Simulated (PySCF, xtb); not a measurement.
Al(Cl)(H)(SH) (AlClH2S), SMILES [SH][AlH][Cl]. The values are those of a single conformer.

Harmonic wavenumbers (cm⁻¹) from xtb 6.7.1 with GFN2-xTB at its own minimum, in rising order: 128, 143, 433, 448, 484, 577, 648, 1887, 2362.

Q: What does PySCF 2.14.0 with PBE0-D3(BJ)/def2-TZVP give at its own minimum? (An estimate is asked for; the answer gives what the named calculation found.)

A: 148, 274, 459, 463, 559, 577, 715, 1995, 2708. Paired by order, the mean absolute difference is 88 cm⁻¹ and the zero-point energies are 10.2 and 11.3 kcal/mol.
